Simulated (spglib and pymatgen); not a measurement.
A powder of Zr5SiPb3 is hexagonal.

Simulated powder pattern, Cu Kα, λ = 1.54184 Å (kinematic, ideal powder, no thermal factors, no anomalous dispersion; the 18 strongest lines at most, above 1 %, up to 2θ = 90°):

```tsv
2θ (°)	I/Imax (%)
11.63	13
20.22	11
25.22	38
30.09	29
31.11	11
34.67	100
35.41	59
36.52	77
38.46	15
43.97	11
45.64	43
51.78	12
56.43	25
64.55	16
66.98	18
69.42	20
73.97	14
83.02	10
```

Question: Assign Miller indices and find the cell.

Answer: Centring P, a = b = 8.782 Å, c = 5.940 Å, α = β = 90.00°, γ = 120.00°. Lines: 11.63° (1 0 -1 0), 20.22° (1 1 -2 0), 25.22° (1 1 -2 1), 30.09° (0002), 31.11° (2 1 -3 0), 34.67° (2 1 -3 1), 35.41° (3 0 -3 0), 36.52° (1 1 -2 2), 38.46° (2 0 -2 2), 43.97° (2 2 -4 1), 45.64° (3 1 -4 1), 51.78° (2 2 -4 2), 56.43° (2 1 -3 3), 64.55° (3 1 -4 3), 66.98° (4 2 -6 1), 69.42° (5 0 -5 2), 73.97° (3 0 -3 4), 83.02° (4 2 -6 3). The structure behind the pattern has space group P6₃/mcm (No. 193); the lines alone need not fix it.

Coordinates from mp-1188445 of the Materials Project (computed, not measured). By spglib and pymatgen, symprec 0.01 Å.
